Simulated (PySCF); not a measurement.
Gas-phase reaction: TiF4 + 2 O = TiO2 + 4 F

Method: PySCF energies plus ideal-gas RRHO corrections (1 bar). † marks an energy on the PBE0/def2-TZVP geometry and frequencies; other levels use their own. CCSD(T) freezes the core. 6-31G* has spherical d functions here. Open shells (unrestricted): O (multiplicity 3), F (multiplicity 2); the rest are closed-shell singlets. Spin-orbit splitting is ignored; it lowers the true energy and changes the entropy of O, F. CCSD(T) isn't extrapolated to the basis-set limit. Warning, large T1 diagnostic: TiF4, TiO2 (CCSD(T)/def2-SVP†, CCSD(T)/def2-TZVPP†).

```tsv
level	ΔH°(298 K), kJ
BLYP/def2-TZVP†	1083
CCSD(T)/def2-SVP†	…
CCSD(T)/def2-TZVPP†	1081
HF/6-31G*	…
PBE/def2-SVP	…
PBE0/def2-QZVP†	1092
PBE0/def2-SVP†	1098
```

**Question.** Some entries are withheld; supply them.

**Answer.** 
- CCSD(T)/def2-SVP†, ΔH°(298 K), kJ: 1069
- HF/6-31G*, ΔH°(298 K), kJ: 1156
- PBE/def2-SVP, ΔH°(298 K), kJ: 1121
